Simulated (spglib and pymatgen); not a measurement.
An unreduced description of a crystal follows.

```
BaPr(CoO3)2
1.0
    0.00000     3.98565     0.00000
    3.98565     3.98565     0.00000
    3.98565    -3.98565    -7.60487
Ba Co O Pr
1 2 6 1
Direct
  0.27656   0.24723   0.08118
  0.76958   0.00072   0.82769
  0.78354   0.49374   0.33467
  0.32364   0.47369   0.35472
  0.27656   0.24723   0.58118
  0.22948   0.52077   0.80764
  0.22948   0.02077   0.80764
  0.32364   0.97369   0.35472
  0.27656   0.74723   0.08118
  0.27656   0.74723   0.58118
```

### Question
Reduce this cell to its standard setting and name the space group.

### Answer
Tetragonal, point group 4/mmm, Pearson symbol tP10; the primitive cell holds 10 atoms. Sites, in one of the equivalent choices of origin:

Space group P4/mmm (No. 123); a = 3.9857 Å, b = 3.9857 Å, c = 7.6049 Å, α = 90.00°, β = 90.00°, γ = 90.00°

```
atom  site  symmetry       x       y       z
----  ----  --------  ------  ------  ------
Ba      1a     4/mmm  0.0000  0.0000  0.0000
Pr      1b     4/mmm  0.0000  0.0000  0.5000
Co      2h       4mm  0.5000  0.5000  0.2535
O       4i      2mm.  0.0000  0.5000  0.2735
O       1c     4/mmm  0.5000  0.5000  0.0000
O       1d     4/mmm  0.5000  0.5000  0.5000
```

Structure: Materials Project mp-22751, relaxed with DFT. Analysis: spglib and pymatgen, 0.01 Å.
